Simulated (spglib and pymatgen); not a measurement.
## LaIr3 structure problem

LaIr3: trigonal, a = 5.3932 Å, b = 5.3932 Å, c = 26.5830 Å, α = 90.00°, β = 90.00°, γ = 120.00°.

Question: Compute d for (331) and (2 -2 1) and their interplanar angle.

Answer: d(331) = 0.898 Å, d(2 -2 1) = 2.326 Å, angle between normals 89.8°; both lie in the zone [5 -1 -12].

Question: Compute d for (1 2 -2) and (332) and their interplanar angle.

Answer: d(1 2 -2) = 1.750 Å, d(332) = 0.897 Å, angle between normals 15.8°; both lie in the zone [10 -8 -3].

Question: Compute d for (121) and (3 -1 -1) and their interplanar angle.

Answer: d(121) = 1.761 Å, d(3 -1 -1) = 1.761 Å, angle between normals 60.4°; both lie in the zone [-1 4 -7].

Coordinates from mp-1102848 of the Materials Project (computed, not measured). By spglib and pymatgen, symprec 0.01 Å.
